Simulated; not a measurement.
A run for the program: U-CCSD(T)/cc-pVTZ on C2H2 (SMILES [C]=C), 2S+1 = 1, a spin state set in the input, which need not be the lowest, at the other state's geometry.

Input for the program:
```yaml
crystal:
  periodic: [false, false, false]
  atoms:
    - {symbol: C, position_ang: [0.82885658, -0.00938001, 0.00008064]}
    - {symbol: C, position_ang: [-0.48007233, 0.00543289, -0.00004670]}
    - {symbol: H, position_ang: [-1.03579436, 0.94481994, -0.00062860]}
    - {symbol: H, position_ang: [-1.05691115, -0.92113719, 0.00042501]}
basis:
  gaussian:
    orbitals: cc-pVTZ
correlation: {method: ccsd_t, electrons: outside_noble_gas}
scf: {omitted_lower_state_checks: [cluster_reference]}
magnetization: {spin_polarized: true, initial_magnetization: 0}
```

The log:

```
WARN dft: RAYON_NUM_THREADS=1 ignored (pool sized by the plan → 1); use --threads N
Functional definition: HF
these checks for a lower state are left out or cut short: cluster_reference
integrals: 0.12 GiB planned
501 factors; integrals over basis functions are off by at most 9.4e-4 eV
mean field: 0.14 GiB planned
mean field evaluation 1: about -2088.2075 eV, gradient 1.5e1 eV
mean field evaluation 2: about -2088.2107 eV, gradient 1.5e1 eV
mean field evaluation 4: about -2089.5974 eV, gradient 1.9e0 eV
mean field evaluation 8: about -2089.6440 eV, gradient 9.8e-4 eV
mean field evaluation 16: about -2089.6642 eV, gradient 2.1e-3 eV
mean field evaluation 32: about -2089.6632 eV, gradient 1.0e-1 eV
mean field -2089.66418071 eV, -76.7937422158 hartree, gradient 5.1e-6 eV, S^2 0.167773; 6 other end points of the search recorded, 0 dependent functions left out
2 core orbitals not correlated
reference -2089.66418071 eV, -76.7937422158 hartree; 5, 5 occupied and 81, 81 virtual orbitals, 501 factors
second order -7.55257129 eV of doubles, -0.00000000 eV of singles
coupled cluster: 0.34 GiB planned
cycle   1  -7.93549455 eV  change   -3.8e-1 eV  update   7.8e-2
cycle   2  -8.21320132 eV  change   -2.8e-1 eV  update   3.4e-2
cycle   3  -8.30497555 eV  change   -9.2e-2 eV  update   2.5e-2
cycle   4  -8.32585978 eV  change   -2.1e-2 eV  update   1.9e-2
cycle   5  -8.36452304 eV  change   -3.9e-2 eV  update   1.4e-2
cycle   6  -8.39251887 eV  change   -2.8e-2 eV  update   8.1e-3
cycle   7  -8.39585937 eV  change   -3.3e-3 eV  update   3.1e-3
cycle   8  -8.39847200 eV  change   -2.6e-3 eV  update   1.0e-3
cycle   9  -8.39788538 eV  change    5.9e-4 eV  update   4.4e-4
cycle  10  -8.39781255 eV  change    7.3e-5 eV  update   1.2e-4
cycle  11  -8.39784271 eV  change   -3.0e-5 eV  update   4.5e-5
cycle  12  -8.39781560 eV  change    2.7e-5 eV  update   1.8e-5
cycle  13  -8.39779939 eV  change    1.6e-5 eV  update   6.8e-6
cycle  14  -8.39779441 eV  change    5.0e-6 eV  update   2.1e-6
coupled cluster: 0.34 GiB planned
perturbative correction -0.38990748 eV, -0.0143288355 hartree
Total energy: -2098.45188260 eV, -77.1166843038 hartree
Checks for a lower state left out: cluster_reference
```

The run converged. Its determinant has ⟨S²⟩ = 0.17, a mixture of spin states.

Cost: roughly 7 core-seconds.
